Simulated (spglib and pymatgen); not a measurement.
A powder of MgVF$_{6}$ is trigonal.

Simulated powder pattern, Cu Kα, λ = 1.54184 Å (kinematic, ideal powder, no thermal factors, no anomalous dispersion; the 18 strongest lines at most, above 1 %, up to 2θ = 90°):

| 2θ (°) | I/Imax (%) |
|---|---|
| 20.01 | 5.3 |
| 21.37 | 14 |
| 24.34 | 100 |
| 33.84 | 12 |
| 41.11 | 38 |
| 49.88 | 21 |
| 55.09 | 29 |
| 56.03 | 3.8 |
| 57.41 | 10 |
| 62.73 | 6.6 |
| 63.81 | 11 |
| 66.56 | 2.7 |
| 71.19 | 6.0 |
| 74.31 | 4.2 |
| 74.50 | 3.0 |
| 80.43 | 7.2 |
| 82.17 | 2.8 |
| 89.21 | 3.6 |

Problem. What lattice and cell parameters give these lines?

Solution. Centring R, a = 5.053 Å, b = 5.053 Å, c = 13.312 Å, α = 90.00°, β = 90.00°, γ = 120.00°. Lines: 20.01° (0003), 21.37° (1 0 -1 1), 24.34° (0 1 -1 2), 33.84° (1 0 -1 4), 41.11° (1 1 -2 3)+(2 -1 -1 3), 49.88° (0 2 -2 4), 55.09° (1 1 -2 6)+(2 -1 -1 6), 56.03° (2 1 -3 1)+(3 -1 -2 1), 57.41° (1 2 -3 2)+(3 -2 -1 2), 62.73° (2 1 -3 4)+(3 -1 -2 4), 63.81° (3 0 -3 0), 66.56° (1 2 -3 5)+(3 -2 -1 5), 71.19° (2 0 -2 8), 74.31° (2 -1 -1 9)+(1 1 -2 9), 74.50° (1 0 -1 10), 80.43° (3 1 -4 2)+(4 -1 -3 2), 82.17° (3 -2 -1 8)+(1 2 -3 8), 89.21° (4 -2 -2 6)+(2 2 -4 6). The structure behind the pattern has space group R-3, hexagonal axes (No. 148); the lines alone need not fix it.

Structure: Materials Project mp-1446092, relaxed with DFT. (spglib and pymatgen; tolerance 0.01 Å.)
